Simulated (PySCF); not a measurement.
Gas-phase reaction: 4 SH + 4 C₂H₅ ⇌ 4 CH₃SH + C₄H₈ (isobutene)

Method: PySCF energies plus ideal-gas RRHO corrections (1 bar). † marks an energy on the PBE0/def2-TZVP geometry and frequencies; other levels use their own. 6-31G* has spherical d functions here. Open shells (unrestricted): SH (multiplicity 2), C₂H₅ (multiplicity 2); the rest are closed-shell singlets. Spin-orbit splitting is ignored; it lowers the true energy and changes the entropy of SH. B3LYP is the form with VWN-RPA correlation.

| level | ΔH°(298 K), kJ |
|---|---|
| B3LYP/6-31G* | -1068 |
| B3LYP/def2-TZVP† | -1061 |
| PBE/def2-SVP | (withheld) |
| PBE0/def2-TZVP | -1112 |
| r2SCAN/def2-TZVP† | (withheld) |

Problem. Fill in the missing entries.

Solution. 
- PBE/def2-SVP, ΔH°(298 K), kJ: -1144
- r2SCAN/def2-TZVP†, ΔH°(298 K), kJ: -1063
